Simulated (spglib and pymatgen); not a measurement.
This cell was written in a non-standard basis with a shifted origin.

```yaml
crystal:
  lattice:
    - [0.00000, 3.56726, 6.28667]
    - [0.00000, 0.00000, -6.28667]
    - [-5.68879, 0.00000, 0.00000]
  atoms:
    - { symbol: As, position: [0.77101, 0.61564, 0.46073] }
    - { symbol: As, position: [0.27101, 0.61564, 0.39063] }
    - { symbol: As, position: [0.77101, 0.27532, 0.96073] }
    - { symbol: As, position: [0.27101, 0.27532, 0.89063] }
    - { symbol: Cr, position: [0.27101, 0.97878, 0.17740] }
    - { symbol: Cr, position: [0.77101, 0.91218, 0.17396] }
    - { symbol: Cr, position: [0.27101, 0.91218, 0.67740] }
    - { symbol: Cr, position: [0.77101, 0.97878, 0.67396] }
```

### Question
Determine the space group and list the independent atoms.

### Answer
Orthorhombic, point group mmm, Pearson symbol oP8; the primitive cell holds 8 atoms. Sites, in one of the equivalent choices of origin:

Space group Pnma (No. 62); a = 5.689 Å, b = 3.567 Å, c = 6.287 Å, α = β = γ = 90.00°

| atom | site | symmetry | x | y | z |
|---|---|---|---|---|---|
| Cr | 4c | .m. | 0.0017 | 0.2500 | 0.2167 |
| As | 4c | .m. | 0.2149 | 0.2500 | 0.5798 |

The structure is the DFT-relaxed one (GGA, GGA+U or r2SCAN) of Materials Project entry mp-20717. Analysis: spglib and pymatgen, 0.01 Å.
